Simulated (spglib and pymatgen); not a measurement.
# Ta2As structure problem

Given:

```
Ta2As
1.0
   11.90048     0.00000     0.00000
    0.00000    14.81407     0.00000
    0.00000     0.00000     3.47778
Ta As
24 12
Direct
  0.19250   0.29700   0.00000
  0.80750   0.70300   0.00000
  0.69250   0.20300   0.50000
  0.30750   0.79700   0.50000
  0.52700   0.10980   0.00000
  0.47300   0.89020   0.00000
  0.02700   0.39020   0.50000
  0.97300   0.60980   0.50000
  0.91260   0.07900   0.50000
  0.08740   0.92100   0.50000
  0.41260   0.42100   0.00000
  0.58740   0.57900   0.00000
  0.88600   0.92780   0.00000
  0.11400   0.07220   0.00000
  0.38600   0.57220   0.50000
  0.61400   0.42780   0.50000
  0.85920   0.47700   0.00000
  0.14080   0.52300   0.00000
  0.35920   0.02300   0.50000
  0.64080   0.97700   0.50000
  0.08250   0.75660   0.00000
  0.91750   0.24340   0.00000
  0.58250   0.74340   0.50000
  0.41750   0.25660   0.50000
  0.42320   0.70390   0.00000
  0.57680   0.29610   0.00000
  0.92320   0.79610   0.50000
  0.07680   0.20390   0.50000
  0.24790   0.91870   0.00000
  0.75210   0.08130   0.00000
  0.74790   0.58130   0.50000
  0.25210   0.41870   0.50000
  0.31060   0.15090   0.00000
  0.68940   0.84910   0.00000
  0.81060   0.34910   0.50000
  0.18940   0.65090   0.50000
```

What is the symmetry of this crystal? Give space group, standard cell and sites.

Orthorhombic, point group mmm, Pearson symbol oP36; the primitive cell holds 36 atoms. Sites, in one of the equivalent choices of origin:

Space group Pnnm (No. 58); a = 11.900 Å, b = 14.814 Å, c = 3.478 Å, α = 90.00°, β = 90.00°, γ = 90.00°

```json
[
 {"atom": "Ta", "site": "4g", "symmetry": "..m", "x": "0.1925", "y": "0.2970", "z": "0.0000"},
 {"atom": "Ta", "site": "4g", "symmetry": "..m", "x": "0.5270", "y": "0.1098", "z": "0.0000"},
 {"atom": "Ta", "site": "4g", "symmetry": "..m", "x": "0.4126", "y": "0.4210", "z": "0.0000"},
 {"atom": "Ta", "site": "4g", "symmetry": "..m", "x": "0.1140", "y": "0.0722", "z": "0.0000"},
 {"atom": "Ta", "site": "4g", "symmetry": "..m", "x": "0.1408", "y": "0.5230", "z": "0.0000"},
 {"atom": "Ta", "site": "4g", "symmetry": "..m", "x": "0.0825", "y": "0.7566", "z": "0.0000"},
 {"atom": "As", "site": "4g", "symmetry": "..m", "x": "0.0768", "y": "0.2039", "z": "0.5000"},
 {"atom": "As", "site": "4g", "symmetry": "..m", "x": "0.7521", "y": "0.0813", "z": "0.0000"},
 {"atom": "As", "site": "4g", "symmetry": "..m", "x": "0.3106", "y": "0.1509", "z": "0.0000"}
]
```

The structure is the DFT-relaxed one (GGA, GGA+U or r2SCAN) of Materials Project entry mp-672222. Worked out with spglib and pymatgen to 0.01 Å.
